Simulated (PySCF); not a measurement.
AlF, SMILES [F][Al] (connectivity only; charge and spin as stated), neutral, multiplicity 1. Heavy atoms are numbered as in [Al:1][F:2].

Geometry optimised at PBE0-D3(BJ)/def2-TZVPD.

Calculation: PBE/def2-TZVPD (PySCF).

Mulliken values depend strongly on the basis, most of all with diffuse functions as here. ESP charges are fitted to the potential on shells at 1.4 to 2.0 van der Waals radii. Atomic charges (e), one atom of each kind:

```csv
atom,IAO,ESP fit,Mulliken,meta-Löwdin
Al1,___,0.22,0.23,0.52
F2,___,-0.22,-0.23,-0.52
```

### Question
Complete the blanks. (Estimate from the structure and the level; the computed values follow.)

### Answer

- Al1, IAO: 0.56
- F2, IAO: -0.56
